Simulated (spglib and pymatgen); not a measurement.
Space group Fm-3m (No. 225); a = 8.0710 Å, b = 8.0710 Å, c = 8.0710 Å, α = 90.00°, β = 90.00°, γ = 90.00°

| atom | site | symmetry | x | y | z |
|---|---|---|---|---|---|
| Sr | 8c | -43m | 0.2500 | 0.2500 | 0.2500 |
| Zn | 4b | m-3m | 0.5000 | 0.5000 | 0.5000 |
| W | 4a | m-3m | 0.0000 | 0.0000 | 0.0000 |
| O | 24e | 4m.m | 0.0000 | 0.0000 | 0.2410 |

Task: List the strongest reflections for Cu Kα radiation (λ = 1.54184 Å).

Result: Simulated powder pattern, Cu Kα, λ = 1.54184 Å (kinematic, ideal powder, no thermal factors, no anomalous dispersion; the 30 strongest lines at most, above 1 %, up to 2θ = 90°):

```tsv
2θ (°)	d (Å)	I/Imax (%)	hkl
19.05	4.660	19	(111)
22.03	4.036	9.7	(200)
31.35	2.854	100	(220)
36.94	2.434	10	(311)
44.92	2.018	32	(400)
49.21	1.852	4.2	(331)
50.58	1.805	4.0	(420)
55.80	1.647	40	(422)
59.51	1.553	4.1	(511)+(333)
65.41	1.427	20	(440)
68.82	1.364	4.1	(531)
69.93	1.345	1.8	(442)+(600)
74.33	1.276	18	(620)
77.56	1.231	1.4	(533)
82.87	1.165	6.6	(444)
86.02	1.130	2.5	(551)+(711)
```

Structure: Materials Project mp-19282, relaxed with DFT. By spglib and pymatgen, symprec 0.01 Å.
